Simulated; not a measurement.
Planning a run of the program on BaIBr (Pnma). The input:

```yaml
crystal:
  lattice:
    - [8.81446039, 0.0, 0.0]
    - [0.0, 5.12429103, 0.0]
    - [0.0, 0.0, 10.19167839]
  atoms:
    - { symbol: Ba, position: [0.72882454, 0.25, 0.37513703] }
    - { symbol: Ba, position: [0.27117546, 0.75, 0.62486297] }
    - { symbol: Ba, position: [0.77117546, 0.75, 0.87513703] }
    - { symbol: Ba, position: [0.22882454, 0.25, 0.12486297] }
    - { symbol: I, position: [0.47161056, 0.25, 0.83177655] }
    - { symbol: I, position: [0.52838944, 0.75, 0.16822345] }
    - { symbol: I, position: [0.02838944, 0.75, 0.33177655] }
    - { symbol: I, position: [0.97161056, 0.25, 0.66822345] }
    - { symbol: Br, position: [0.8564719, 0.25, 0.06668585] }
    - { symbol: Br, position: [0.1435281, 0.75, 0.93331415] }
    - { symbol: Br, position: [0.6435281, 0.75, 0.56668585] }
    - { symbol: Br, position: [0.3564719, 0.25, 0.43331415] }
kpoints:
  mp_grid: { grid: [4, 6, 4] }
hamiltonian:
  xc: r2scan
scf:
  occupations: { method: fixed }
gw:
  n_empty_bands: 315
  ecut_chi: 110
  qp_bands: [v1, c1]
  qp_kpoints: []
  bse:
    transition_bands: [v4, c2]
    qp_source: scissors
    spin: singlet
    broadening: 0.1
    e_max: 8
    de: 0.05
    n_excitons: 8
    scissors: 1.643
```

```sh
dft run input.yaml --threads 16 --pin off --max-ram 82944MiB --backend cuda --events-out ev --progress --plain --runs-dir out --devices 1 --max-vram 78GiB
```

How long will it take on 1 × NVIDIA GB200 (shared by 2 runs) with 16 threads of Arm Neoverse V2, shared host, and how much memory?

It took 70 s; on shared hardware allow 35 s to 2.3 min. Peak host memory was 8.6 GiB. The sizes that set the cost: 11719 plane waves a state, 36 irreducible k points, 383 bands summed, 1219 plane waves in the screening, 800 rows in the electron-hole matrix and 6 SCF cycles.

The kernel grows as the square of the matrix size, and full diagonalisation as its cube.

[Paths, hosts, dates, memory and timing lines, banners, echoed tables and standing remarks are left out of the program output.]

[Logs are printed without paths, hosts, clocks, repeated set-up lines and the standing remarks that a program may print on its own settings, such as how far it seeks lower states.]

[Runs of the session that timed out or met a known fault of the program may be left out.]

[Cells called generated may have been cut or substituted from an entry of the Crystallography Open Database or the Materials Project.]

[Hosts, paths, dates, database ids (printed as entryN), source tags and the programs' standing remarks are cut or masked in the printed files.]
